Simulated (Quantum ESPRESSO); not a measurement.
# Convergence study of the plane-wave cutoff for Si (R-3m, 2 atoms in the cell)

```
CELL_PARAMETERS angstrom
      0.00000     2.70735     2.70735
      2.70735     0.00000     2.70735
      2.70735     2.70735     0.00000
ATOMIC_POSITIONS crystal
  Si 0.00533 0.00533 0.00533
  Si 0.25000 0.25000 0.25000
```

Computed with PBEsol, PseudoDojo standard norm-conserving (PBESOL) pseudopotentials (plane waves; Quantum ESPRESSO).

Base settings: ecutwfc = 40 Ry; occupations = smearing; smearing = fd; degauss = 0.000734986 Ry; potentials = {Si: Si.upf}; K_POINTS = automatic 8 8 8 0 0 0; conv_thr = 1e-09 Ry; mixing_beta = 0.5.

The second cell is the first with its lattice scaled by 0.98.

The mesh stays at the base's, so the ladder's end is converged at best in this setting alone.

Only quantities that move along the ladder and can be compared are tabulated.

The count of work is k-points × plane waves × bands × iterations; it is no time. 

The starting cell has typed, rounded lattice constants, without a prior relaxation at this level. Its lattice was rescaled by up to half a per cent. One atom was moved a little off its site on purpose.

```tsv
ecutwfc	free energy less the last step's (meV/atom)	energy of the compressed cell less the first (meV/atom)	pressure (GPa)	largest difference of a force vector from the last step's (eV/Å)	gap on the mesh (eV)	count of work / last
14 Ry	118.56	34.47	-2.29	0.022	0.379	0.061
16 Ry	54.84	30.57	-0.79	0.006	0.361	0.071
18 Ry	27.67	30.42	0.10	0.002	0.352	0.084
20 Ry	14.38	30.91	0.57	0.002	0.343	0.097
22 Ry	7.13	31.29	0.82	0.000	0.345	0.11
24 Ry	4.34	30.59	0.92	0.001	0.345	0.13
28 Ry	2.51	30.41	0.93	0.000	0.343	0.16
32 Ry	1.09	30.28	0.94	0.000	0.343	0.20
36 Ry	0.51	30.25	0.96	0.000	0.342	0.23
40 Ry	0.31	30.26	0.97	0.000	0.342	0.27
44 Ry	0.27	30.26	0.98	0.000	0.342	0.32
48 Ry	0.24	30.26	0.98	0.000	0.342	0.36
54 Ry	0.19	30.25	0.97	0.000	0.342	0.42
60 Ry	0.16	30.25	0.98	0.000	0.342	0.50
70 Ry	0.14	30.25	0.97	0.000	0.342	0.63
80 Ry	0.06	30.24	0.97	0.000	0.342	0.77
96 Ry	0.00	30.24	0.98	0.000	0.342	1.0
```

Coarsest ecutwfc that holds the forces within 0.01 eV/Å of the last step, with all finer ones: 16 Ry, at 0.071 of the last step's count of work; the step before is off by 0.022 eV/Å.

Coarsest ecutwfc that holds the energy of the compressed cell less the first within 0.5 meV/atom of the last step, with all finer ones: 24 Ry, at 0.13 of the last step's count of work; the step before is off by 1.1 meV/atom.

The energy difference between the two cells stays within 1 meV/atom of the last step's from 24 Ry on, the total only from 36 Ry on: much of the error is common to both cells and cancels.

At the lowest cutoff the pressure lies 3.3 GPa under the last step's, the usual sign of Pulay stress in an incomplete plane-wave basis.
